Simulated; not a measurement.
## What LuAl6 (built on the sites of a database entry of LaB6) distorts into

Wanted: the energy along a soft mode of LuAl6 (built on the sites of a database entry of LaB6) and the structure at the end.

Program: an electronic-structure code. Level of theory: DFT PBEsol, scalar-relativistic, plane waves, PAW. Results are calculated unless marked as measured.

Most raw output is cut from this account.

The structure was built from a prototype and need not be the compound's stable phase.

## (1) Starting point

It takes space group Pm-3m (No. 221, cubic). The conventional cell has a = 6.093 Å, b = 6.093 Å, c = 6.093 Å, α = 90.00°, β = 90.00°, γ = 90.00°. Nearest to Lu lie 24 Al at 4.47 Å. Nearest to Al lie 5 Al at 2.41 to 2.60 Å. Farther neighbours are not listed.

## (2) Phonons on a q mesh

The cell comes from relaxations at this level that are not shown. Stability and thermal properties need the whole zone. Linear response on a 2×2×2 q mesh gives force constants as far as a supercell of that size would.

Contents of input.yaml:

```yaml
crystal:
  lattice:
    - [6.0931991506, 0.0, 0.0]
    - [0.0, 6.0931991506, 0.0]
    - [0.0, 0.0, 6.0931991506]
  atoms:
    - { symbol: Lu, position: [0.0, 0.0, 0.0] }
    - { symbol: Al, position: [0.1977913975, 0.5, 0.5] }
    - { symbol: Al, position: [0.5, 0.1977913975, 0.5] }
    - { symbol: Al, position: [0.8022086025, 0.5, 0.5] }
    - { symbol: Al, position: [0.5, 0.8022086025, 0.5] }
    - { symbol: Al, position: [0.5, 0.5, 0.1977913975] }
    - { symbol: Al, position: [0.5, 0.5, 0.8022086025] }
kpoints:
  mp_grid: { grid: [6, 6, 6] }
hamiltonian:
  xc: pbesol
scf:
  occupations: { method: methfessel_paxton, width: 0.2 }
output:
  eigenvalues: true
phonons:
  method: dfpt
  qmesh: [2, 2, 2]
  temperatures: { t_max: 1000, t_step: 50 }
  qpath:
    path:
      - [[0.0, 0.0, 0.0], [0.0, 0.5, 0.0], [0.5, 0.5, 0.0], [0.0, 0.0, 0.0], [0.5, 0.5, 0.5], [0.0, 0.5, 0.0]]
      - [[0.5, 0.5, 0.5], [0.5, 0.5, 0.0]]
    npoints: 10
```

Command:

```
$ dft run input.yaml --threads 8 --pin off --max-ram 14336MiB --backend cpu --events-out ev --progress --plain --runs-dir out
```

It took 1.7 min on 8 threads of Arm Neoverse V2, shared host; peak memory 1.8 GiB; 13 min of CPU time.

This step gave:

* volume per atom: 32.32 Å³
* gap on the k-mesh: 0 eV
* sum-rule residual before enforcement: 2.95e-5 eV/Å²
* lowest frequency on the path: -95.32 cm⁻¹
* point group: m-3m
* highest frequency on the path or at a solved wavevector: 563.2 cm⁻¹
* highest optical mode at the zone centre (no LO-TO term): 563.2 cm⁻¹
* lowest optical zone-centre mode: -84.42 cm⁻¹
* lowest mode on the q mesh (acoustic modes at Γ apart): -95.32 cm⁻¹

Frequencies (cm⁻¹) solved at each irreducible wavevector; negative means imaginary. Frequencies by wavevector, by row:

```csv
q in reciprocal lattice units,star,mode 1,mode 2,mode 3,mode 4,mode 19,mode 20,mode 21
0 0 0,1,-84.4,-84.4,-84.4,-63.2,449.1,449.1,563.2
0 0 -0.5,3,-88.7,-88.7,-84.4,-55.9,454.2,503.1,541.4
0 -0.5 -0.5,3,-95.3,-88.4,-88.4,-63.4,500.9,500.9,513.7
-0.5 -0.5 -0.5,1,-93.5,-93.5,-93.5,-44,497,497,497
```

Interpolated from a 2×2×2 q mesh. Phonon branches along the path, in cm⁻¹:

```csv
point,branch 1,branch 2,branch 3,branch 4,branch 18,branch 19,branch 20,branch 21
Γ,-84,-84,-84,-63,326,449,449,563
halfway,-86,-86,-84,-61,325,452,475,555
X,-89,-89,-84,-56,324,454,503,541
halfway,-92,-89,-86,-60,324,473,502,533
M,-95,-88,-88,-63,324,501,501,514
halfway,-89,-87,-86,-60,325,468,481,548
Γ,-84,-84,-84,-63,326,449,449,563
halfway,-89,-89,-89,-46,345,481,481,539
R,-94,-94,-94,-44,382,497,497,497
halfway,-92,-91,-89,-45,351,481,500,524
X,-89,-89,-84,-56,324,454,503,541
jump to R,-94,-94,-94,-44,382,497,497,497
halfway,-94,-91,-91,-45,361,499,499,506
M,-95,-88,-88,-63,324,501,501,514
```

Symmetry leaves 4 wavevectors to solve. The lowest mode among them, the acoustic zeros apart, lies at q = (0, -0.5, -0.5) and is imaginary, 95.3i cm⁻¹, so the energy falls along it.

## (3) The mode frozen in, largest atomic shift 0 Å

The mode followed lies at q = (-0.5, -0.5, -0.5) with frequency 93.5i cm⁻¹ and is 3-fold degenerate, one of the unstable modes though not the softest. At small amplitude the distorted cell has space group no. 140 by a symmetry search on the positions. The undistorted cell that holds it gives the zero of energy on the same k mesh.

System of this step: LuAl6 (built on the sites of a database entry of LaB6). The structure is cubic, space group Pm-3m (No. 221). Conventional cell: a = 6.093 Å, b = 6.093 Å, c = 6.093 Å, α = 90.00°, β = 90.00°, γ = 90.00°. Lu has 24 Al at 4.47 Å nearest. Nearest to Al lie 5 Al at 2.41 to 2.60 Å. Farther neighbours are not listed.

Contents of input.yaml:

```yaml
crystal:
  lattice:
    - [6.0931991506, 6.0931991506, 0.0]
    - [6.0931991506, 0.0, 6.0931991506]
    - [6.0931991506, 0.0, -6.0931991506]
  atoms:
    - { symbol: Lu, position: [0.0, 0.5, 0.5] }
    - { symbol: Lu, position: [0.0, 0.0, 0.0] }
    - { symbol: Al, position: [0.5, 0.0988956987, 0.5988956987] }
    - { symbol: Al, position: [0.5, 0.5988956987, 0.0988956987] }
    - { symbol: Al, position: [0.1977913975, 0.4011043013, 0.9011043013] }
    - { symbol: Al, position: [0.1977913975, 0.9011043013, 0.4011043013] }
    - { symbol: Al, position: [0.5, 0.4011043013, 0.9011043013] }
    - { symbol: Al, position: [0.5, 0.9011043013, 0.4011043013] }
    - { symbol: Al, position: [0.8022086025, 0.0988956987, 0.5988956987] }
    - { symbol: Al, position: [0.8022086025, 0.5988956987, 0.0988956987] }
    - { symbol: Al, position: [0.5, 0.0988956987, 0.9011043013] }
    - { symbol: Al, position: [0.5, 0.5988956987, 0.4011043013] }
    - { symbol: Al, position: [0.5, 0.4011043013, 0.5988956987] }
    - { symbol: Al, position: [0.5, 0.9011043013, 0.0988956987] }
kpoints:
  mp_grid: { grid: [6, 6, 6] }
hamiltonian:
  xc: pbesol
scf:
  occupations: { method: methfessel_paxton, width: 0.2 }
output:
  forces: true
  stress: true
  eigenvalues: true
```

Elapsed: 3.3 s, on 8 threads; peak memory 1.6 GiB.

Numbers from this step:

- pressure: 0.08598 GPa
- energy from the undistorted cell: 0 meV/atom

The run ends at a pressure of 0.09 GPa, with forces up to 0.011 eV/Å.

## (4) The mode frozen in, largest atomic shift 0.6 Å

The atoms are moved along the unstable eigenvector, the largest shift by 0.6 Å, with the cell fixed.

Contents of input.yaml:

```yaml
crystal:
  lattice:
    - [6.0931991506, 6.0931991506, 0.0]
    - [6.0931991506, 0.0, 6.0931991506]
    - [6.0931991506, 0.0, -6.0931991506]
  atoms:
    - { symbol: Lu, position: [0.0, 0.5, 0.5] }
    - { symbol: Lu, position: [0.0, 0.0, 0.0] }
    - { symbol: Al, position: [0.5, 0.0496604789, 0.6481309186] }
    - { symbol: Al, position: [0.5, 0.6481309186, 0.0496604789] }
    - { symbol: Al, position: [0.1977913975, 0.4011043013, 0.9011043013] }
    - { symbol: Al, position: [0.1977913975, 0.9011043013, 0.4011043013] }
    - { symbol: Al, position: [0.5, 0.4503395211, 0.8518690814] }
    - { symbol: Al, position: [0.5, 0.8518690814, 0.4503395211] }
    - { symbol: Al, position: [0.8022086025, 0.0988956987, 0.5988956987] }
    - { symbol: Al, position: [0.8022086025, 0.5988956987, 0.0988956987] }
    - { symbol: Al, position: [0.5, 0.1481309186, 0.9503395211] }
    - { symbol: Al, position: [0.5, 0.5496604789, 0.3518690814] }
    - { symbol: Al, position: [0.5, 0.3518690814, 0.5496604789] }
    - { symbol: Al, position: [0.5, 0.9503395211, 0.1481309186] }
kpoints:
  mp_grid: { grid: [6, 6, 6] }
hamiltonian:
  xc: pbesol
scf:
  occupations: { method: methfessel_paxton, width: 0.2 }
output:
  forces: true
  stress: true
  eigenvalues: true
```

Wall time 5.8 s (8 threads); peak memory 1.8 GiB; 44 s of CPU time.

Numbers from this step:

| Quantity | Value |
| --- | --- |
| pressure | -2.437 GPa |
| energy from the undistorted cell | -52.67 meV/atom |

The energy, extrapolated to zero smearing, is -52.67 meV/atom against the undistorted cell.

The run ends at a pressure of -2.44 GPa, with forces up to 0.96 eV/Å.

## (5) Energy along the mode, all amplitudes (two of the runs are shown above)

An imaginary frequency means negative curvature, so the energy should fall and then rise again as anharmonic terms take over.

Numbers from this step:

```
depth at the lowest point sampled  : 52.67 meV/atom
largest atomic shift at that point : 0.6 Å
```

The energy from the parent by largest atomic shift:

```csv
largest atomic shift (Å),energy from the parent (meV/atom)
0.000,0
0.040,-0.379
0.080,-1.50
0.140,-4.54
0.220,-10.8
0.320,-21.3
0.450,-36.8
0.600,-52.7
```

Displacement at unit largest shift by atom:

```csv
atom,x (Å),y (Å),z (Å),size
Lu1,0.00,0.00,0.00,0.00
Lu2,0.00,0.00,0.00,0.00
Al3,0.00,0.00,-1.00,1.00
Al4,0.00,0.00,1.00,1.00
Al5,0.00,0.00,0.00,0.00
Al6,0.00,0.00,0.00,0.00
Al7,0.00,0.00,1.00,1.00
Al8,0.00,0.00,-1.00,1.00
Al9,0.00,0.00,0.00,0.00
Al10,0.00,0.00,0.00,0.00
Al11,1.00,0.00,0.00,1.00
Al12,-1.00,0.00,0.00,1.00
Al13,-1.00,0.00,0.00,1.00
Al14,1.00,0.00,0.00,1.00
```

The lowest of the steps tried is the last one, at 0.6 Å, 52.7 meV/atom below the parent; the bottom of the well need not coincide with a step.

## (6) Relaxing from the distorted cell

Starting from the lowest point found, all atoms and the cell are let go, so that strain and other modes of the same symmetry can join in.

input.yaml: that of step 4 with these lines changed.

```diff
@@ -30 +30,10 @@
   eigenvalues: true
+  write_density: true
+  write_potential: true
+  elf: true
+  volumetric_format: npy
+relax:
+  adjacent_minimum: "off"
+  f_tol: 0.002
+  max_steps: 120
+  cell: { stress_tol: 0.03 }
```

Run time: 1.8 min. Hardware: 8 threads; peak memory 1.9 GiB; 14 min of CPU time.

Step by step:

| step | energy less that of the first step (eV) | largest force component (eV/Å) | pressure (GPa) | volume (Å³) |
| --- | --- | --- | --- | --- |
| 1 | 0.0000 | 0.9458 | -2.44 | 452.45 |
| 2 | -1.2325 | 0.5039 | -1.44 | 418.27 |
| 3 | -2.3159 | 0.6616 | -1.15 | 392.08 |
| 4 | -3.5263 | 0.7618 | -0.99 | 368.31 |
| 5 | -4.7788 | 0.7508 | -0.48 | 345.86 |
| 6 | -5.6362 | 0.2093 | -0.70 | 336.90 |
| 7 | -5.6978 | 0.2132 | 0.16 | 331.42 |
| 8 | -5.7736 | 0.3083 | 0.49 | 331.05 |
| 9 | -5.7898 | 0.3221 | 1.68 | 326.84 |
| 10 | -5.8854 | 0.1660 | 0.61 | 332.27 |
| 11 | -5.9176 | 0.1098 | 0.21 | 336.14 |
| 12 | -5.9219 | 0.0132 | -0.01 | 337.04 |
| 13 | -5.9220 | 0.0197 | 0.01 | 337.08 |
| 14 | -5.9221 | 0.0005 | 0.00 | 337.09 |
| 15* | -5.9162 | 0.0004 | -0.03 | 337.09 |
| 16 | -5.9163 | 0.0008 | 0.00 | 336.85 |
| 17* | -5.9163 | 0.0008 | 0.00 | 336.85 |

Relaxation steps marked * repeat the geometry before them on a plane-wave basis chosen anew for their cell, so energy and pressure can jump there.

Forces are held to the 16 operations that the run works with; a distortion that breaks them can't arise in this run.

```
     cell as run  before  after   change
           a (Å)   8.617  7.754  -10.0 %
           b (Å)   8.617  7.931   -8.0 %
           c (Å)   8.617  7.931   -8.0 %
           β (°)   60.00  59.24   -1.3 %
           γ (°)   60.00  59.24   -1.3 %
volume (Å³/atom)   32.32  24.06  -25.5 %
```

The atoms that moved most (Å, as changes of fractional coordinates times the final cell):

```csv
atom,dx,dy,dz,length
Al4,0.181,0.000,0.961,0.978
Al3,0.181,0.000,-0.961,0.978
Al12,-0.961,0.000,0.181,0.978
Al13,-0.961,0.000,-0.181,0.978
Al7,-0.181,0.000,0.961,0.978
Al8,-0.181,0.000,-0.961,0.978
Al11,0.961,0.000,0.181,0.978
Al14,0.961,0.000,-0.181,0.978
```

Final coordinates:

```
Lu Al
1.0
     5.60839    5.35471    0.00000
     5.60839    0.00000    5.60839
     5.60839    0.00000   -5.60839
Lu Al
2 12
Cartesian
  5.6084 0.0000 0.0000
  0.0000 0.0000 0.0000
  6.8989 2.6774 -4.3178
  6.8989 2.6774 4.3178
  8.4126 1.2173 -2.8042
  8.4126 1.2173 2.8042
  9.9262 2.6774 -1.2905
  9.9262 2.6774 1.2905
  8.4126 4.1375 -2.8042
  8.4126 4.1375 2.8042
  9.9262 2.6774 -4.3178
  6.8989 2.6774 1.2905
  6.8989 2.6774 -1.2905
  9.9262 2.6774 4.3178
```

This step gave:

```yaml
pressure: 7.78e-4 GPa
volume_per_atom: 24.06 Å³
```

Electrostatic potential energy in the ac plane at fractional y = 0.500, with atoms of Lu and Al within 0.2 Å of it. With pseudopotentials it is smooth inside the atoms' cores, unlike the true potential.

Ten even steps from '0' (-41 eV) to '9' (9 eV), each cell a mean:
```
8766789999999999999888
8765678998999999999999
9876678887778999999999
9998788875566899999999
9999999875776799999999
9999999986687579999999
9999999997667578998888
7899999999765578998656
3689999999987789997410
0268999999999999997300
0027999999999999998400
0005899999999999999720
0015899988899999999862
4346899876679999999987
8778899866667999999999
9999999866876799999999
9999999976786689999999
9999999997666688888999
9999999998766688876789
9999999999988889865678
8889999999999999876568
8777899999999999987667
```
Columns run along a (7.8 Å; values clipped at the 3rd and 97th percentile), rows up along c (7.9 Å). Atoms in or near the plane, at fractional coordinates: Lu at (0.00, 0.50), Al at (0.50, 0.75), Al at (0.50, 0.25).

Valence density in the ac plane at fractional y = 0.500, with atoms of Lu and Al within 0.2 Å of it. It is the smooth field of the valence electrons, not physical close to the nuclei.

Ten steps, logarithmic in the rise over the least value, from '0' (0 e/Å³) to '9' (38 e/Å³), each cell a mean:
```
1100000000000000000001
0000000000000000000000
0000000000000000000000
0000000000000000000000
0000000000000000000000
0000000000000000000000
0000000000000000000000
0000000000000000000121
3100000000000000001345
7510000000000000001368
9741000000000000000269
9852000000000000000147
6652000000000000000014
2321000000000000000001
0000000000000000000000
0000000000000000000000
0000000000000000000000
0000000000000000000000
0000000000000000000000
0000000000000000000000
0000000000000000000001
1100000000000000000001
```
Columns run along a (7.8 Å), rows up along c (7.9 Å). Atoms in or near the plane, at fractional coordinates: Lu at (0.00, 0.50), Al at (0.50, 0.75), Al at (0.50, 0.25).

ELF in the ac plane at fractional y = 0.500, with atoms of Lu and Al within 0.2 Å of it. It is the smooth field of the valence electrons, not physical close to the nuclei.

Values, 12 rows by 16 columns, each cell a mean:
```
0.91 0.81 0.44 0.55 0.68 0.59 0.46 0.36 0.33 0.30 0.30 0.38 0.48 0.53 0.63 0.82
0.64 0.69 0.52 0.55 0.76 0.78 0.62 0.34 0.43 0.57 0.53 0.44 0.41 0.40 0.40 0.48
0.27 0.40 0.50 0.58 0.67 0.74 0.59 0.08 0.16 0.37 0.70 0.63 0.50 0.36 0.24 0.21
0.09 0.21 0.36 0.43 0.46 0.50 0.55 0.27 0.15 0.12 0.59 0.68 0.41 0.16 0.11 0.09
0.40 0.14 0.25 0.42 0.40 0.32 0.32 0.40 0.45 0.54 0.69 0.68 0.33 0.19 0.54 0.63
0.84 0.63 0.18 0.36 0.54 0.49 0.35 0.25 0.31 0.50 0.64 0.65 0.40 0.19 0.68 0.86
0.84 0.83 0.38 0.22 0.59 0.70 0.64 0.46 0.30 0.26 0.36 0.47 0.48 0.23 0.27 0.71
0.35 0.43 0.23 0.20 0.57 0.71 0.49 0.33 0.39 0.41 0.35 0.36 0.41 0.37 0.17 0.14
0.10 0.10 0.16 0.34 0.60 0.71 0.32 0.14 0.14 0.44 0.61 0.54 0.50 0.43 0.31 0.18
0.29 0.27 0.34 0.44 0.54 0.65 0.64 0.26 0.10 0.34 0.76 0.75 0.65 0.55 0.52 0.42
0.67 0.51 0.44 0.42 0.39 0.41 0.48 0.50 0.42 0.52 0.71 0.77 0.65 0.42 0.65 0.78
0.91 0.77 0.57 0.55 0.47 0.35 0.27 0.26 0.28 0.34 0.45 0.59 0.62 0.48 0.66 0.91
```
Columns run along a (7.8 Å), rows up along c (7.9 Å). Atoms in or near the plane, at fractional coordinates: Lu at (0.00, 0.50), Al at (0.50, 0.75), Al at (0.50, 0.25).

The distorted start has space group I4/mcm; the relaxation ends in P4/mmm.

(Part 1 of 2 ends here.)

[Logs are printed without paths, hosts, clocks, repeated set-up lines and the standing remarks that a program may print on its own settings, such as how far it seeks lower states.]

[Hosts, paths, dates, database ids (printed as entryN), source tags and the programs' standing remarks are cut or masked in the printed files.]
